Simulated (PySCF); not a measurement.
Gas-phase reaction: 3 BH2F + BF = 2 BH3 + 2 BF2

Method: PySCF energies (xtb for GFN2) plus ideal-gas RRHO corrections (1 bar). † marks an energy on the PBE0/def2-TZVP geometry and frequencies; other levels use their own. Open shells (unrestricted): BF2 (multiplicity 2); the rest are closed-shell singlets. GFN2 has no spin-polarisation term. BH2F: computed as isolated molecules; such fragments, hydroxides, amides, oligomers or adducts are transient or little studied in the gas.

M06-2X/def2-TZVP† gives ΔH°(298 K) = 210 kJ.

Q: What do GFN2-xTB, HF/def2-TZVP†, ωB97M-V/def2-TZVP† give?

A: GFN2-xTB: 261 kJ; HF/def2-TZVP†: 148 kJ; ωB97M-V/def2-TZVP†: 250 kJ. For scale, ΔH°(298 K) is 210 kJ at this level, 250 kJ at ωB97M-V/def2-TZVP†, and runs from 147 to 261 kJ over the 20 levels computed.
